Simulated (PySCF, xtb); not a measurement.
SnHF₂Br, SMILES [SnH]([F])([F])[Br].

GFN2-xTB in xtb at its own geometry gives an orbital gap of 3.00 eV and a dipole moment of 4.61 D.

Geometry optimised at B3LYP-D3(BJ)/def2-SVP. The structure was generated by enumeration; whether it is a known compound was not checked. The def2 effective core potentials stand for the cores of Sn; spin–orbit coupling is left out.

### Question
What does r2SCAN/def2-TZVP (PySCF) give? (The exact figures need the calculation; the answer reports its results.)

### Answer
gap 4.92 eV (levels -8.27 and -3.35 eV), dipole 2.90 D.
